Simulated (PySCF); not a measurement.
Gas-phase reaction: 3 SiHF + 2 HF → 2 SiHF₂ + SiH₃F

Method: PySCF energies (xtb for GFN2) plus ideal-gas RRHO corrections (1 bar). † marks an energy on the PBE0/def2-TZVP geometry and frequencies; other levels use their own. CCSD(T) freezes the core. Open shells (unrestricted): SiHF₂ (multiplicity 2); the rest are closed-shell singlets. GFN2 has no spin-polarisation term. B3LYP is the form with VWN-RPA correlation. SiHF, SiHF₂: computed as isolated molecules; such fragments, hydroxides, amides, oligomers or adducts are transient or little studied in the gas. CCSD(T) isn't extrapolated to the basis-set limit.

```
level                ΔH°(298 K), kJ
-------------------  --------------
B3LYP/def2-TZVP†               -532
CCSD(T)/def2-TZVPP†            -515
GFN2-xTB                 (withheld)
HF/def2-TZVP†            (withheld)
PBE/def2-SVP                   -539
PBE/def2-TZVP†           (withheld)
PBE0/def2-QZVP†                -556
```

Fill in the missing entries.


- GFN2-xTB, ΔH°(298 K), kJ: -568
- HF/def2-TZVP†, ΔH°(298 K), kJ: -635
- PBE/def2-TZVP†, ΔH°(298 K), kJ: -534
